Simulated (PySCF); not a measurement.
C2H11GeNO2Si (SMILES C[N]([GeH3])[Si](C)(O)O), singlet, at a GFN2-xTB geometry, atoms displaced at random by about 0.08 Å a coordinate. Base run: TPSS/STO-3G, gradient (PySCF).

Input for PySCF:
```python
from pyscf import gto, scf, dft

mol = gto.M(
    atom='''
Si   -1.28594320   -0.41142847   -0.45833325
C    -2.04360904   -1.87156234    0.11085865
O    -1.44028341    0.91370509    0.70668093
O    -1.85931933    0.10445688   -1.87283419
N     0.62394475   -0.42920290   -0.36936462
C     1.47391560   -1.11080436   -1.12642681
Ge    1.28121815    0.64645968    0.78893441
H    -3.14470777   -1.99197929   -0.04899023
H    -1.74691197   -2.28412955    1.08126469
H    -1.69830331   -2.67639196   -0.61854996
H    -2.42568223    1.22271041    0.75842733
H    -1.58552150    0.70801121   -2.35871397
H     1.12795427   -1.44064185   -2.20536093
H     1.24903163   -2.33390655   -0.71117283
H     2.40906110   -0.99413230   -1.17722666
H     0.79530146    2.33700838    0.54453113
H     2.69867348    0.71820280    0.48963958
H     0.94837602    0.56497941    2.23562282
''',
    basis='sto-3g',
    verbose=4,
)

mf = dft.RKS(mol)
mf.xc = 'tpss'
mf.kernel()
g = mf.nuc_grad_method()
grad = g.kernel()
```

The coordinate followed is y of atom 8.

Each row names what was changed in the base input (with any setting that the change needs).

```csv
change,dE/dx (Eh/bohr),net force (Eh/bohr)
base,-0.014025,0.000196
finite difference step (bohr) = 0.01; conv_tol = 1e-11,-0.014021,-
grids.level = 1; grid_response = off,-0.014025,0.000986
conv_tol = 1e-11,-0.014025,0.000196
density fitting = on,-0.014023,0.000196
conv_tol = 1e-6,-0.014027,0.000196
grids.level = 1; grid_response = on,-0.014021,0.000000
finite difference step (bohr) = 1e-4; conv_tol = 1e-11,-0.014021,-
finite difference step (bohr) = 1e-3; conv_tol = 1e-11,-0.014021,-
conv_tol = 1e-4,-0.013993,0.000196
grids.level = 0; grid_response = off,-0.013646,0.023782
grids.level = 0; grid_response = on,-0.013582,0.000000
```

The net force is zero for an exact gradient.
